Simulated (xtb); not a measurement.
Species: C3H4O, SMILES `C=CC=O` (charge 0, multiplicity 1).

### Question
Give a relaxed geometry from GFN2-xTB in xtb.

### Answer
One answer among several that fit: the end point of this relaxation, one of several conformers (outside a Z-matrix the atoms follow the SMILES, hydrogens last).
Cartesian coordinates (Å) in one orientation:
```xyz
8

C     -1.202    -0.205    -0.057
C     -0.076     0.489    -0.170
C      1.235    -0.104     0.106
O      2.286     0.475     0.020
H     -1.194    -1.241     0.245
H     -2.167     0.228    -0.258
H     -0.072     1.527    -0.471
H      1.189    -1.169     0.410
```
